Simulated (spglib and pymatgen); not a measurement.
```
CELL_PARAMETERS angstrom
      4.72618     0.00000     0.00000
     -2.36309     4.09299     0.00000
      0.00000     0.00000     7.46894
ATOMIC_POSITIONS crystal
  Si 0.00000 0.00000 0.00000
  Si 0.00000 0.00000 0.50000
  Ni 0.16965 0.33930 0.75000
  Ni 0.83035 0.66070 0.25000
  Ni 0.83035 0.16965 0.25000
  Ni 0.16965 0.83035 0.75000
  Ni 0.66070 0.83035 0.75000
  Ni 0.33930 0.16965 0.25000
  Mo 0.66667 0.33333 0.93363
  Mo 0.33333 0.66667 0.06637
  Mo 0.33333 0.66667 0.43363
  Mo 0.66667 0.33333 0.56637
```

Problem. Compute the reciprocal basis b1, b2, b3 (a_i·b_j = 2π δ_ij).

Solution. rows in 1/Å:
```
1.3294  0.7676  0.0000
0.0000  1.5351  0.0000
0.0000  0.0000  0.8412
```

Zone volume 1.717 Å⁻³.

Problem. Reduce the Γ-centred 12×12×6 Monkhorst–Pack mesh by symmetry and time reversal: how many points are left?

Solution. 76 of 864.

The structure is the DFT-relaxed one (GGA, GGA+U or r2SCAN) of Materials Project entry mp-1219280. Worked out with spglib and pymatgen to 0.01 Å.
